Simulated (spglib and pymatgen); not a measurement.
InPt: one structure

InPt: monoclinic, a = 13.2414 Å, b = 4.4491 Å, c = 7.6733 Å, α = 90.00°, β = 123.21°, γ = 90.00°.

Q: Give the spacings of the planes (-1 -1 3) and (312) and the angle between them.

A: d(-1 -1 3) = 2.081 Å, d(312) = 1.787 Å, angle between normals 62.4°; both lie in the zone [-5 11 2].

Q: Give the spacings of the planes (-1 3 0) and (3 3 -2) and the angle between them.

A: d(-1 3 0) = 1.470 Å, d(3 3 -2) = 1.370 Å, angle between normals 26.2°; both lie in the zone [-3 -1 -6].

Q: Give the spacings of the planes (-1 0 2) and (-2 3 0) and the angle between them.

A: d(-1 0 2) = 3.666 Å, d(-2 3 0) = 1.433 Å, angle between normals 94.4°; both lie in the zone [-6 -4 -3].

Structure: Materials Project mp-510438, relaxed with DFT. (spglib and pymatgen; tolerance 0.01 Å.)
